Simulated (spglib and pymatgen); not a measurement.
Simulated powder pattern, Cu Kα, λ = 1.54184 Å (kinematic, ideal powder, no thermal factors, no anomalous dispersion; the 14 strongest lines at most, above 1 %, up to 2θ = 90°):

| 2θ (°) | I/Imax (%) |
|---|---|
| 23.94 | 12 |
| 26.55 | 9.4 |
| 30.02 | 100 |
| 41.31 | 34 |
| 44.58 | 36 |
| 48.31 | 11 |
| 51.22 | 8.9 |
| 54.68 | 18 |
| 62.39 | 9.8 |
| 64.18 | 7.7 |
| 68.40 | 10 |
| 73.11 | 15 |
| 79.88 | 9.6 |
| 82.13 | 5.9 |

Question: To which candidate does the pattern belong?
(A) NbAs, I4₁md (No. 109), a = b = 3.4665 Å, c = 11.8101 Å, α = β = γ = 90.00°
(B) SbAs, R3m, hexagonal axes (No. 160), a = b = 4.0654 Å, c = 11.1498 Å, α = β = 90.00°, γ = 120.00°
(C) InSb, F-43m (No. 216), a = b = c = 6.6332 Å, α = β = γ = 90.00°
(D) GaSb, F-43m (No. 216), a = b = c = 6.1372 Å, α = β = γ = 90.00°

Answer: B, SbAs, R3m, hexagonal axes (No. 160), a = b = 4.0654 Å, c = 11.1498 Å, α = β = 90.00°, γ = 120.00°

Other candidates: GaSb, DFT-relaxed, Materials Project mp-1156; NbAs, DFT-relaxed, Materials Project mp-2059; InSb, DFT-relaxed, Materials Project mp-20012.

Coordinates from mp-1219457 of the Materials Project (computed, not measured). By spglib and pymatgen, symprec 0.01 Å.
